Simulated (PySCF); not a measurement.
Gas-phase reaction: 2 AlCl2 + 2 HCl = 2 AlHCl2 + Cl2

Computed with PySCF and rigid-rotor harmonic-oscillator thermochemistry at 1 bar. † marks an energy on the PBE0/def2-TZVP geometry and frequencies; other levels use their own. MP2 freezes the core. 6-31G* has spherical d functions here. Open shells (unrestricted): AlCl2 (multiplicity 2); the rest are closed-shell singlets. B3LYP is the form with VWN-RPA correlation. AlHCl2: computed as isolated molecules; such fragments, hydroxides, amides, oligomers or adducts are transient or little studied in the gas. MP2 isn't extrapolated to the basis-set limit.

```csv
level,"ΔH°(298 K), kJ"
B3LYP/def2-TZVP†,-75
BLYP/def2-TZVP†,[?]
HF/6-31G*,[?]
MP2/def2-SVP†,-54
PBE/def2-SVP,-70
PBE/def2-TZVP†,[?]
PBE0/def2-SVP†,-61
PBE0/def2-TZVP,[?]
r2SCAN/def2-TZVP†,-60
ωB97M-V/def2-TZVP†,-103
```

Problem. Fill in the missing entries.

Solution. 
- BLYP/def2-TZVP†, ΔH°(298 K), kJ: -72
- HF/6-31G*, ΔH°(298 K), kJ: -8
- PBE/def2-TZVP†, ΔH°(298 K), kJ: -67
- PBE0/def2-TZVP, ΔH°(298 K), kJ: -65
